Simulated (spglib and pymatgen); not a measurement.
# CsBi: a form to analyse

CsBi: monoclinic, a = 15.5770 Å, b = 7.7652 Å, c = 14.6614 Å, α = 90.00°, β = 113.30°, γ = 90.00°.

Compute d for (1 3 -2) and (323) and their interplanar angle.

d(1 3 -2) = 2.440 Å, d(323) = 2.254 Å, angle between normals 65.7°; both lie in the zone [13 -9 -7].

Compute d for (2 -1 1) and (2 -1 0) and their interplanar angle.

d(2 -1 1) = 4.479 Å, d(2 -1 0) = 5.261 Å, angle between normals 18.6°; both lie in the zone [120].

Compute d for (3 2 -2) and (113) and their interplanar angle.

d(3 2 -2) = 3.047 Å, d(113) = 3.462 Å, angle between normals 72.1°; both lie in the zone [8 -11 1].

Coordinates from mp-1205121 of the Materials Project (computed, not measured). By spglib and pymatgen, symprec 0.01 Å.
